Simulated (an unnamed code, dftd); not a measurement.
Reaction: C3H6O (SMILES O=CCC) → CH3 (SMILES [CH3], doublet) + C2H3O (SMILES [CH2]C=O, doublet) (the C-C bond breaks)
Each species at its own B3LYP-D3(BJ)/def2-TZVP minimum (unnamed code), one conformer.

Quantity: bond dissociation energy (electronic), in kcal/mol. Radicals and triplets start from unrestricted determinants; spin-orbit coupling is neglected. Cores are frozen in correlated methods. Rows without X2C or -DK are non-relativistic. CBS(X,Y): correlation extrapolated as X^-3, Hartree-Fock from the larger set. A bracket is a step between two methods taken in the basis named. The functionals are non-relativistic, so their misses hold any scalar relativity. Double hybrids freeze cores in their MP2 part. 'core' is core correlation in cc-pwCVTZ, 'X2C' scalar relativity in cc-pVTZ-DK, both at CCSD(T). The UHF reference of C2H3O ([CH2]C=O, doublet) is spin-contaminated (<S^2> up to 0.18 over the pure value in the sets run).

| level | program | bond dissociation energy (kcal/mol) | difference against the last row |
|---|---|---|---|
| CAM-B3LYP/def2-TZVPD | unnamed code | 84.4 | -5.5 |
| B2PLYP-D3(BJ)/def2-TZVPD | unnamed code + dftd3 | 86.9 | -3.0 |
| B2GP-PLYP-D3(BJ)/def2-TZVPD | unnamed code + dftd3 | 88.4 | -1.5 |
| MP2/cc-pVQZ | unnamed code | 102.6 | 12.7 |
| CCSDT(Q)/cc-pVDZ | unnamed code | 87.4 | -2.5 |
| CCSD(T)/CBS(cc-pVTZ,cc-pVQZ) + [CCSDT(Q) - CCSD(T)]/cc-pVDZ + core + X2C | unnamed code | 89.9 | 0.0 |
